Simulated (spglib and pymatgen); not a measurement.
```
GdH3O3
1.0
    6.31927     0.00000     0.00000
   -3.15963     5.47265     0.00000
    0.00000     0.00000     3.60870
Gd H O
2 6 6
Cartesian
  0.00000   3.64843   0.90217
  3.15963   1.82422   2.70653
  5.01683   0.76031   0.90217
 -1.85720   4.71234   2.70653
  1.84997   4.72486   2.70653
  1.30967   0.74779   0.90217
  3.15241   3.96455   0.90217
  0.00723   1.50810   2.70653
  1.65482   3.77809   2.70653
  1.50481   1.69456   0.90217
  3.87476   3.32217   0.90217
 -0.71512   2.15048   2.70653
 -0.93970   5.01672   2.70653
  4.09934   0.45593   0.90217
```

**Question.** Give the reciprocal lattice vectors (with 2π) and the volume of the Brillouin zone.

**Answer.** rows in 1/Å:
```
0.9943  0.5741  0.0000
0.0000  1.1481  0.0000
0.0000  0.0000  1.7411
```

Zone volume 1.988 Å⁻³.

**Question.** Reduce the Γ-centred 6×6×9 Monkhorst–Pack mesh by symmetry and time reversal: how many points are left?

**Answer.** 40 of 324.

**Question.** Give a standard band path and its points in this reciprocal basis.

**Answer.** This is not unique; one that fits is the path of Hinuma et al. (seekpath, lattice type hP2): Γ–M, M–K, K–Γ, Γ–A, A–L, L–H, H–A, L–M, H–K.

```json
[
 {"point": "Γ", "k1": "0.0000", "k2": "0.0000", "k3": "0.0000"},
 {"point": "M", "k1": "0.5000", "k2": "0.0000", "k3": "0.0000"},
 {"point": "K", "k1": "0.3333", "k2": "0.3333", "k3": "0.0000"},
 {"point": "A", "k1": "0.0000", "k2": "0.0000", "k3": "0.5000"},
 {"point": "L", "k1": "0.5000", "k2": "0.0000", "k3": "0.5000"},
 {"point": "H", "k1": "0.3333", "k2": "0.3333", "k3": "0.5000"}
]
```

Structure: Materials Project mp-24073, relaxed with DFT. By spglib and pymatgen, symprec 0.01 Å.
